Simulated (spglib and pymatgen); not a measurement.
```
CELL_PARAMETERS angstrom
      6.37976    -1.93365     0.00000
      6.37976     1.93365     0.00000
     -1.76140     0.00000     6.46954
ATOMIC_POSITIONS crystal
  Sr 0.14900 0.14900 0.82450
  Ca 0.14870 0.14870 0.32440
  Ca 0.85210 0.85210 0.17850
  Ca 0.85180 0.85180 0.67340
  Cu 0.50080 0.50080 0.00420
  Cu 0.49910 0.49910 0.49580
  O  0.33950 0.33950 0.42020
  O  0.34470 0.34470 0.92180
  O  0.66060 0.66060 0.57040
  O  0.66040 0.66040 0.09010
  O  0.99650 0.99650 0.49210
  O  0.99680 0.99680 0.00460
```

Q: Give it as an XYZ file.

A: 
```xyz
12
Lattice="6.3798 -1.9337 0.0000 6.3798 1.9337 0.0000 -1.7614 0.0000 6.4695" Properties=species:S:1:pos:R:3 pbc="T T T"
Sr     0.4489     0.0000     5.3341
Ca     1.3259     0.0000     2.0987
Ca    10.5580     0.0000     1.1548
Ca     9.6824     0.0000     4.3566
Cu     6.3826     0.0000     0.0272
Cu     5.4950     0.0000     3.2076
O      3.5917     0.0000     2.7185
O      2.7746     0.0000     5.9636
O      7.4242     0.0000     3.6902
O      8.2677     0.0000     0.5829
O     11.8481     0.0000     3.1837
O     12.7106     0.0000     0.0298
```

Structure: Materials Project mp-1218400, relaxed with DFT. By spglib and pymatgen, symprec 0.01 Å.
